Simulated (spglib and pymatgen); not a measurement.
Simulated powder pattern, Cu Kα, λ = 1.54184 Å (kinematic, ideal powder, no thermal factors, no anomalous dispersion; the 14 strongest lines at most, above 1 %, up to 2θ = 90°):

```
2θ (°)  I/Imax (%)
------  ----------
18.10           21
29.51           27
29.62           60
36.06           39
36.15           86
36.68           34
40.68          100
40.92           48
43.88           24
44.86           24
51.25           24
55.92           25
61.75           23
76.71           18
```

Problem. Pick the candidate that matches the pattern.
A) LaCeOs4, F-43m (No. 216), a = b = c = 7.6655 Å, α = β = γ = 90.00°
B) LaGa4Os, Pmma (No. 51), a = 9.8000 Å, b = 8.8228 Å, c = 7.6971 Å, α = β = γ = 90.00°
C) La10Ga5Br4, I4/mcm (No. 140), a = b = 8.2077 Å, c = 32.5738 Å, α = β = γ = 90.00°
D) La2Ga5Cu3, P-4m2 (No. 115), a = b = 4.2848 Å, c = 10.2301 Å, α = β = γ = 90.00°

Solution. B, LaGa4Os, Pmma (No. 51), a = 9.8000 Å, b = 8.8228 Å, c = 7.6971 Å, α = β = γ = 90.00°

Other candidates: La10Ga5Br4, DFT-relaxed, Materials Project mp-680502; LaCeOs4, DFT-relaxed, Materials Project mp-1222924; La2Ga5Cu3, DFT-relaxed, Materials Project mp-1223339.

Coordinates from mp-1211555 of the Materials Project (computed, not measured). (spglib and pymatgen; tolerance 0.01 Å.)
